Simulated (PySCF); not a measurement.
Gas-phase reaction: 2 H2 + C2Cl4 ⇌ 2 CH2Cl + 2 Cl

Computed with PySCF and rigid-rotor harmonic-oscillator thermochemistry at 1 bar. † marks an energy on the PBE0/def2-TZVP geometry and frequencies; other levels use their own. MP2 and CCSD(T) freeze the core. 6-31G* has spherical d functions here. Open shells (unrestricted): CH2Cl (multiplicity 2), Cl (multiplicity 2); the rest are closed-shell singlets. Spin-orbit splitting is ignored; it lowers the true energy and changes the entropy of Cl. CH2Cl: computed as isolated molecules; such fragments, hydroxides, amides, oligomers or adducts are transient or little studied in the gas. MP2 isn't extrapolated to the basis-set limit. CCSD(T) isn't extrapolated to the basis-set limit. Warning, point group unlike the PBE0 one: CH2Cl (HF/6-31G*).

| level | ΔH°(298 K), kJ |
|---|---|
| CCSD(T)/def2-TZVPP† | 464 |
| HF/6-31G* | 128 |
| MP2/def2-SVP† | … |
| PBE/def2-SVP | … |
| PBE/def2-TZVP† | 510 |
| PBE0/def2-SVP† | … |
| PBE0/def2-TZVP | … |
| r2SCAN/def2-TZVP† | 469 |
| LDA/def2-TZVP† | 648 |
| ωB97M-V/def2-TZVP† | 496 |

Question: What belongs in the gaps?

Answer: 
- MP2/def2-SVP†, ΔH°(298 K), kJ: 476
- PBE/def2-SVP, ΔH°(298 K), kJ: 510
- PBE0/def2-SVP†, ΔH°(298 K), kJ: 452
- PBE0/def2-TZVP, ΔH°(298 K), kJ: 463
